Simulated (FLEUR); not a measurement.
# ErSF: parallel and opposed starts, part 2 of 3

A self-consistent run ends on one state, which hangs on the start. Several orders of ErSF are started in FLEUR and their energies compared.

FLEUR MaX-R8.1; PBE with U = 6 eV on Er f; all-electron FLAPW, Dirac cores, scalar-relativistic bands.

So far. Step 2 (Run 1 (ferro ++)): After 29 cycles the largest moment stands at 2.99 μB.

### 3. Start 2: antiferro +-

An opposed order shows whether neighbours prefer unlike signs.

Input file inp.xml:

```
<?xml version="1.0" encoding="UTF-8" standalone="no"?>
<fleurInput fleurInputVersion="0.39">
   <comment>
      ErSF
   </comment>
   <calculationSetup>
      <cutoffs Kmax="3.7" Gmax="11.1" GmaxXC="11.1" numbands="0"/>
      <scfLoop itmax="130" minDistance="0.0001" maxIterBroyd="15" imix="Anderson" alpha="0.05" precondParam="0.0" spinf="2.0" sdNocoIR="T"/>
      <coreElectrons ctail="T" frcor="F" kcrel="0" coretail_lmax="0"/>
      <xcFunctional name="pbe" relativisticCorrections="F"/>
      <magnetism jspins="2"/>
      <soc l_soc="F" theta="0.0" phi="0.0" spav="F"/>
      <expertModes spex="0" secvar="F"/>
      <geometryOptimization l_f="F" forcealpha="1.0" forcemix="BFGS" epsdisp="0.00001" epsforce="0.00001"/>
      <ldaU l_linMix="F" mixParam="0.05" spinf="1.0"/>
   </calculationSetup>
   <cell>
      <bzIntegration valenceElectrons="70.0" mode="hist" fermiSmearingEnergy="0.00293995">
         <kPointListSelection listName="default-1"/>
         <xi:include xmlns:xi="http://www.w3.org/2001/XInclude" href="kpts.xml"> </xi:include>
      </bzIntegration>
      <xi:include xmlns:xi="http://www.w3.org/2001/XInclude" href="sym.xml"> </xi:include>
      <bulkLattice scale="1.0">
         <bravaisMatrix>
            <row-1>    7.0791030353640600     0.0000000000000000     0.0000000000000000</row-1>
            <row-2>    0.0000000000000000     7.0791030353640600     0.0000000000000000</row-2>
            <row-3>    0.0000000000000000     0.0000000000000000    12.8754599773496388</row-3>
         </bravaisMatrix>
      </bulkLattice>
   </cell>
   <atomSpecies>
      <species name="Erbium (Er3.000" element="Er" atomicNumber="68">
         <mtSphere radius="2.8" gridPoints="925" logIncrement="0.014"/>
         <atomicCutoffs lmax="10" lnonsphr="8"/>
         <electronConfig flipSpins="F">
            <coreConfig>(1s1/2) (2s1/2) (2p1/2) (2p3/2) (3s1/2) (3p1/2) (3p3/2) (4s1/2) (3d3/2) (3d5/2) (4p1/2) (4p3/2) (4d3/2) (4d5/2)</coreConfig>
            <valenceConfig>(5s1/2) (5p1/2) (5p3/2) (6s1/2) (4f5/2) (4f7/2)</valenceConfig>
            <stateOccupation state="(4f5/2)" spinUp="3.0" spinDown="2.1428571428571"/>
            <stateOccupation state="(4f7/2)" spinUp="4.0" spinDown="2.8571428571429"/>
         </electronConfig>
         <energyParameters s="6" p="6" d="5" f="4"/>
         <ldaU l="3" U="6.0" J="0.0" l_amf="F"/>
         <lo type="SCLO" l="0" n="5" eDeriv="0"/>
         <lo type="SCLO" l="1" n="5" eDeriv="0"/>
      </species>
      <species name="Erbium (Er-3.000" element="Er" atomicNumber="68">
         <mtSphere radius="2.8" gridPoints="925" logIncrement="0.014"/>
         <atomicCutoffs lmax="10" lnonsphr="8"/>
         <electronConfig flipSpins="F">
            <coreConfig>(1s1/2) (2s1/2) (2p1/2) (2p3/2) (3s1/2) (3p1/2) (3p3/2) (4s1/2) (3d3/2) (3d5/2) (4p1/2) (4p3/2) (4d3/2) (4d5/2)</coreConfig>
            <valenceConfig>(5s1/2) (5p1/2) (5p3/2) (6s1/2) (4f5/2) (4f7/2)</valenceConfig>
            <stateOccupation state="(4f5/2)" spinUp="2.1428571428571" spinDown="3.0"/>
            <stateOccupation state="(4f7/2)" spinUp="2.8571428571429" spinDown="4.0"/>
         </electronConfig>
         <energyParameters s="6" p="6" d="5" f="4"/>
         <ldaU l="3" U="6.0" J="0.0" l_amf="F"/>
         <lo type="SCLO" l="0" n="5" eDeriv="0"/>
         <lo type="SCLO" l="1" n="5" eDeriv="0"/>
      </species>
      <species name="Sulfur (S)" element="S" atomicNumber="16">
         <mtSphere radius="2.33" gridPoints="771" logIncrement="0.015"/>
         <atomicCutoffs lmax="8" lnonsphr="6"/>
         <electronConfig flipSpins="F">
            <coreConfig>(1s1/2) (2s1/2) (2p1/2) (2p3/2)</coreConfig>
            <valenceConfig>(3s1/2) (3p1/2) (3p3/2)</valenceConfig>
            <stateOccupation state="(3p1/2)" spinUp="0.666667" spinDown="0.666667"/>
            <stateOccupation state="(3p3/2)" spinUp="1.333333" spinDown="1.333333"/>
         </electronConfig>
         <energyParameters s="3" p="3" d="3" f="4"/>
      </species>
      <species name="Fluorine (F)" element="F" atomicNumber="9">
         <mtSphere radius="1.62" gridPoints="537" logIncrement="0.02"/>
         <atomicCutoffs lmax="6" lnonsphr="4"/>
         <electronConfig flipSpins="F">
            <coreConfig>(1s1/2)</coreConfig>
            <valenceConfig>(2s1/2) (2p1/2) (2p3/2)</valenceConfig>
            <stateOccupation state="(2p1/2)" spinUp="0.833333" spinDown="0.833333"/>
            <stateOccupation state="(2p3/2)" spinUp="1.666667" spinDown="1.666667"/>
         </electronConfig>
         <energyParameters s="2" p="2" d="3" f="4"/>
      </species>
   </atomSpecies>
   <atomGroups>
      <atomGroup species="Erbium (Er3.000">
         <relPos label="                   1">1.000/2.000 .0000000000 .2286400000</relPos>
         <force calculate="T" relaxXYZ="TTT"/>
      </atomGroup>
      <atomGroup species="Erbium (Er-3.000">
         <relPos label="                   2">.0000000000 1.000/2.000 -.2286400000</relPos>
         <force calculate="T" relaxXYZ="TTT"/>
      </atomGroup>
      <atomGroup species="Sulfur (S)">
         <relPos label="                   3">1.000/2.000 .0000000000 -.3551000000</relPos>
         <force calculate="T" relaxXYZ="TTT"/>
      </atomGroup>
      <atomGroup species="Sulfur (S)">
         <relPos label="                   4">.0000000000 1.000/2.000 .3551000000</relPos>
         <force calculate="T" relaxXYZ="TTT"/>
      </atomGroup>
      <atomGroup species="Fluorine (F)">
         <relPos label="                   5">.0000000000 .0000000000 .0000000000</relPos>
         <relPos label="                   6">1.000/2.000 1.000/2.000 .0000000000</relPos>
         <force calculate="T" relaxXYZ="TTT"/>
      </atomGroup>
   </atomGroups>
   <output dos="F" band="F" slice="F">
      <bandDOS minEnergy="-.5*Htr" maxEnergy="0.5*Htr" sigma="0.015" storeEVData="T"/>
      <plotting iplot="0" polar="F">
         <plot TwoD="T" vec1="  1.0  0.0  0.0" vec2="  0.0  1.0  0.0" vec3="  0.0  0.0  1.0" zero="  0.0  0.0  0.0" file="plot"/>
      </plotting>
      <moessbauerParams electricFieldGradient="F" isomerShift="F" coreHyperfine="F" valenceHyperfine="F"/>
   </output>
</fleurInput>
```

Input file crystal.txt:

```
ErSF
&input film=F cartesian=F /
3.74610000000  0.00000000000  0.00000000000
0.00000000000  3.74610000000  0.00000000000
0.00000000000  0.00000000000  6.81340000000
1.8897261246
1.0 1.0 1.0

6
68 0.50000000000  0.00000000000  0.22864000000 : 3.000
68 0.00000000000  0.50000000000  0.77136000000 : -3.000
16 0.50000000000  0.00000000000  0.64490000000
16 0.00000000000  0.50000000000  0.35510000000
9 0.00000000000  0.00000000000  0.00000000000
9 0.50000000000  0.50000000000  0.00000000000

&kpt div1=6 div2=6 div3=6 gamma=T /
```

Started as:

```sh
OMP_NUM_THREADS=1 inpgen -f crystal.txt > inpgen.log  # inp.xml is then edited as shown
OMP_NUM_THREADS=1 mpirun -n 4 fleur_MPI > fleur.log
```

Output:

```text
[banner, memory and clock lines left out]
Welcome to FLEUR        (www.flapw.de)
      MaX-Release 8.1          (www.max-centre.eu)

 ========== k-point set info ==========
 Selected k-point list: default-1
 k-point list type: mesh
 6 x 6 x 6
 Number of k points: 40

 ------------Calculation Setup---------------------------
 Number of PE/node        :            4
 Number of OMP-threads    :            1
 k-points in parallel     :            4
 pe's per k-point         :            1
 No of k-point loops      :           10
 Eigenvalue solver        :       lapack
 Number of basis functions:          608
 Approximate size of matrices (H+S) per k-point:         0.011 GB
 Iteration:     1   Distance:      51.37829236 me/bohr^3
 Iteration:     2   Distance:      47.14480345 me/bohr^3
 Iteration:     3   Distance:      38.30301128 me/bohr^3
 Iteration:     4   Distance:     112.63325647 me/bohr^3
 Iteration:     5   Distance:     101.26099983 me/bohr^3
 Iteration:     6   Distance:     101.47821951 me/bohr^3
 Iteration:     7   Distance:      21.84179729 me/bohr^3
 Iteration:     8   Distance:      20.05278699 me/bohr^3
 Iteration:     9   Distance:      10.92221323 me/bohr^3
 Iteration:    10   Distance:       9.50581911 me/bohr^3
[... 14 iterations left out ...]
 Iteration:    25   Distance:       0.00465675 me/bohr^3
 Iteration:    26   Distance:       0.00126086 me/bohr^3
 Iteration:    27   Distance:       0.00032100 me/bohr^3
 Iteration:    28   Distance:       0.00023453 me/bohr^3
 Iteration:    29   Distance:       0.00018281 me/bohr^3
 Iteration:    30   Distance:       0.00016563 me/bohr^3
 Iteration:    31   Distance:       0.00015743 me/bohr^3
 Iteration:    32   Distance:       0.00026612 me/bohr^3
 Iteration:    33   Distance:       0.00022100 me/bohr^3
 Iteration:    34   Distance:       0.00009531 me/bohr^3

 ********************************************************************
 Run finished successfully
 Stop message:
   all done
 ********************************************************************

--- out.xml (last complete iteration) ---
<iteration numberForCurrentRun="   34" overallNumber="   34">
         [... left out ...]
         <bandgap value="1.0448662528" units="eV"/>
         <sumValenceSingleParticleEnergies value="-12.4264329232" units="Htr"/>
         <FermiEnergy value="0.2901795084" units="Htr"/>
         <valenceDensity>
            <mtCharges spin="1">
               <mtCharge atomType="1" total="11.5617795" s="1.0909560" p="3.0546807" d="0.3754399" f="7.0231014"/>
               <mtCharge atomType="2" total="8.5692975" s="1.0877829" p="3.0478700" d="0.3515465" f="4.0644214"/>
               <mtCharge atomType="3" total="2.5156940" s="0.8051677" p="1.6884295" d="0.0185857" f="0.0026115"/>
               <mtCharge atomType="4" total="2.5117621" s="0.8047037" p="1.6845102" d="0.0190096" f="0.0026253"/>
               <mtCharge atomType="5" total="3.1576879" s="0.8855858" p="2.2692554" d="0.0024558" f="0.0003194"/>
            </mtCharges>
            <mtCharges spin="2">
               <mtCharge atomType="1" total="8.5692975" s="1.0877829" p="3.0478700" d="0.3515465" f="4.0644214"/>
               <mtCharge atomType="2" total="11.5617795" s="1.0909560" p="3.0546807" d="0.3754399" f="7.0231014"/>
               <mtCharge atomType="3" total="2.5117621" s="0.8047037" p="1.6845102" d="0.0190096" f="0.0026253"/>
               <mtCharge atomType="4" total="2.5156940" s="0.8051677" p="1.6884295" d="0.0185857" f="0.0026115"/>
               <mtCharge atomType="5" total="3.1576879" s="0.8855858" p="2.2692554" d="0.0024558" f="0.0003194"/>
            </mtCharges>
            <spinDependentCharge spin="1" total="35.0000000" interstitial="3.5260911" mtSpheres="31.4739089"/>
            <spinDependentCharge spin="2" total="35.0000000" interstitial="3.5260911" mtSpheres="31.4739089"/>
            <totalCharge value="70.0000000000"/>
         </valenceDensity>
         [... left out ...]
         <magneticMomentsInMTSpheres units="muBohr">
            <globalMagMoment atomType="1" vec="0.00000   0.00000   2.99248"/>
            <localMagMoment atomType="1" vec="0.00000   0.00000   2.99248"/>
            <globalMagMoment atomType="2" vec="0.00000   0.00000  -2.99248"/>
            <localMagMoment atomType="2" vec="0.00000   0.00000  -2.99248"/>
            <globalMagMoment atomType="3" vec="0.00000   0.00000   0.00393"/>
            <localMagMoment atomType="3" vec="0.00000   0.00000   0.00393"/>
            <globalMagMoment atomType="4" vec="0.00000   0.00000  -0.00393"/>
            <localMagMoment atomType="4" vec="0.00000   0.00000  -0.00393"/>
            <globalMagMoment atomType="5" vec="0.00000   0.00000   0.00000"/>
            <localMagMoment atomType="5" vec="0.00000   0.00000   0.00000"/>
         </magneticMomentsInMTSpheres>
         [... left out ...]
         <totalEnergy value="   -27198.0556836893" units="Htr">
            <sumOfEigenvalues value="   -16609.8649268695">
               <coreElectrons value="-16597.4384939464"/>
               <valenceElectrons value="-12.4264329232"/>
            </sumOfEigenvalues>
            <densityCoulombPotentialIntegral value="-45707.4938869958"/>
            <densityEffectivePotentialIntegral value="-46531.0829929319"/>
            <chargeDenXCDenIntegral value="-630.7456605834"/>
            <FockExchangeEnergyValence value="0.0000000000"/>
            <FockExchangeEnergyCore value="0.0000000000"/>
         [... left out ...]
            <dftUCorrection value="-2.4426476905"/>
            <tkbTimesEntropy value="0.0000250888"/>
            <freeEnergy value="-27198.0557087780"/>
            <extrapolationTo0K value="-27198.0556962336"/>
         </totalEnergy>
         [... left out ...]
         <ldaUDensityMatrixConvergence>
            <distance spin="1" distance="0.000003"/>
            <distance spin="2" distance="0.000003"/>
         </ldaUDensityMatrixConvergence>
         <densityConvergence units="me/bohr^3">
            <chargeDensity spin="1" distance="0.0000646397"/>
            <chargeDensity spin="2" distance="0.0000646399"/>
            <overallChargeDensity distance="0.0000873496"/>
            <spinDensity distance="0.0000953060"/>
         </densityConvergence>
      </iteration>
```

Run time: 4.3 min. Hardware: 4 MPI ranks of Arm Neoverse V1, shared host; peak memory 0.46 GiB; 17 min of CPU time.

Spin moment in the muffin-tin sphere by atom:

```
atom  spin moment in the muffin-tin sphere (μB)
 Er1                                       2.99
 Er2                                      -2.99
  S3                                       0.00
  S4                                       0.00
  F5                                       0.00
  F6                                       0.00
```

Read from the output:

```
free energy                                                       : -740096.7990 eV
program's band gap on this mesh (in a metal only a level spacing) : 1.045 eV
magnetization                                                     : 0 μB
final state                                                       : antiferromagnetic
```

It lies level with the first start, and its largest moment is 2.99 μB against 2.99 μB.

### 4. Ranking

Free energies are divided by the number of seeded atoms.

Orders:

```
       start        final state  typed order kept  energy over the lowest (meV a seeded atom)  largest sphere moment (μB)  net moment (μB a primitive cell)  mesh matched  CPU time (s)
    ferro ++      ferromagnetic               yes                                     0.07953                       2.992                             5.999           yes         421.1
antiferro +-  antiferromagnetic               yes                                           0                       2.992                                 0           yes          1038
```

(Continued in part 3 of 3.)

[Logs and program files are shortened in this print: banners, set-up blocks, solver, clock and traceback lines can be left out without a mark of their own.]

[Logs are printed without paths, hosts, clocks, repeated set-up lines and the standing remarks that a program may print on its own settings, such as how far it seeks lower states.]

[Hosts, paths, dates, database ids (printed as entryN), source tags and the programs' standing remarks are cut or masked in the printed files.]

[Where a cell is said to come from a database of computed structures, the database is the Materials Project.]
